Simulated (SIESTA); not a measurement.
SIESTA run on a (001) slab of Ag (cut from a parent of space group no. 225; 4 atoms in the cell): self-consistent single point.

Method: GGA PBE, numerical atomic orbitals TZP, PseudoDojo PBE standard norm-conserving potentials (rewritten from UPF to PSML) in SIESTA.

```xyz
4
Lattice="2.9065 0.0000 0.0000 -2.9065 2.9065 0.0000 0.0000 0.0000 20.1657" Properties=species:S:1:pos:R:3 pbc="T T T"
Ag     0.0000     0.0000     9.0552
Ag    -1.4533     1.4533     7.0000
Ag     0.0000     0.0000    13.1657
Ag    -1.4533     1.4533    11.1105
```

Reference input (self-consistent single point, DFT, GGA PBE, numerical atomic orbitals TZP, PseudoDojo PBE standard norm-conserving potentials (rewritten from UPF to PSML)): XC.functional = GGA; XC.authors = PBE; potentials = PseudoDojo PBE standard; PAO.BasisSize = TZP; PAO.EnergyShift = 0.01 Ry; MeshCutoff = 350 Ry; kgrid.MonkhorstPack = 7 7 1; OccupationFunction = FD; ElectronicTemperature = 0.1 eV; MaxSCFIterations = 150; SCF.Mixer.Method = Pulay; SCF.Mixer.Weight = 0.1. This run's input differs from it in these lines:

```diff
@@ -29,4 +29,4 @@
 %block kgrid.MonkhorstPack
-    7   0   0  0.0
-    0   7   0  0.0
+   41   0   0  0.0
+    0  41   0  0.0
     0   0   1  0.0
```

Output, abridged:

```
        iscf     Eharris(eV)        E_KS(eV)     FreeEng(eV)     dDmax    Ef(eV) dHmax(eV)
   scf:    1   -16796.286816   -16844.644814   -16844.698674  2.794561 -0.732764 26.900154
   scf:    2   -16867.638114   -16858.941907   -16858.989935  0.379469 -1.869367 11.479023
   scf:    3   -16868.761060   -16864.280649   -16864.323517  0.447081 -2.298894  6.497933
   scf:    4   -16869.196820   -16867.352028   -16867.390057  0.497798 -2.808536  1.408886
   scf:    5   -16867.547382   -16867.515882   -16867.552886  0.151900 -2.938426  0.611921
   [... 4 lines left out ...]
   scf:   10   -16867.530023   -16867.529640   -16867.567336  0.008796 -2.928469  0.005286
   scf:   11   -16867.529648   -16867.529644   -16867.567337  0.000153 -2.929030  0.001309
   scf:   12   -16867.529644   -16867.529644   -16867.567337  0.000155 -2.930487  0.000180
   scf:   13   -16867.529644   -16867.529644   -16867.567337  0.000005 -2.930516  0.000145
SCF Convergence by DM+H criterion
max |DM_out - DM_in|         :     0.0000049028
max |H_out - H_in|      (eV) :     0.0001454480
SCF cycle converged after 13 iterations

Using DM_out to compute the final energy and forces

siesta: E_KS(eV) =           -16867.5296

siesta: E_KS - E_eggbox =    -16867.5296

siesta: Atomic forces (eV/Ang):
     1   -0.000000    0.000000   -0.185318
     2    0.000000   -0.000000    0.146891
     3   -0.000000    0.000000   -0.146891
     4    0.000000   -0.000000    0.185318
   Tot   -0.000000    0.000000    0.000000
   Max    0.185318
   Res    0.096540    sqrt( Sum f_i^2 / 3N )
   Max    0.185318    constrained

Stress tensor Voigt[x,y,z,yz,xz,xy] (kbar):       14.07       14.40        4.76       -0.00       -0.00        0.17
(Free)E + p*V (eV/cell)   -16868.7450
   [... lines left out ...]
siesta: FreeEng =    -16867.567337
siesta: Cell volume =        170.357801 Ang**3
siesta:         -11.07607622         -9.43085039  kBar
   [... lines left out ...]

              0.227

mulliken: Qtot =       76.000

Mulliken Atomic Populations:
Atom #   charge [q] valence [e]  Species
     1    -0.118880   19.118880  Ag
     2     0.118880   18.881120  Ag
     3     0.118880   18.881120  Ag
     4    -0.118880   19.118880  Ag
 Total    -0.000000

siesta: Electric dipole (a.u.)  =    0.000000    0.000000    0.000000
siesta: Electric dipole (Debye) =    0.000000    0.000000    0.000000
```

The run converged in 13 iterations. Against the reference run the free energy goes up by 10.7 meV/atom and the largest force goes from 0.209 to 0.185 eV/Å.

The starting cell has typed, rounded lattice constants, without a prior relaxation at this level. The slab is cut from that crystal, and its faces are unrelaxed. Its lattice was rescaled by up to half a per cent. Values carry the incompleteness of an atom-centred basis.

Cost on one core of a shared machine: roughly 2 min.
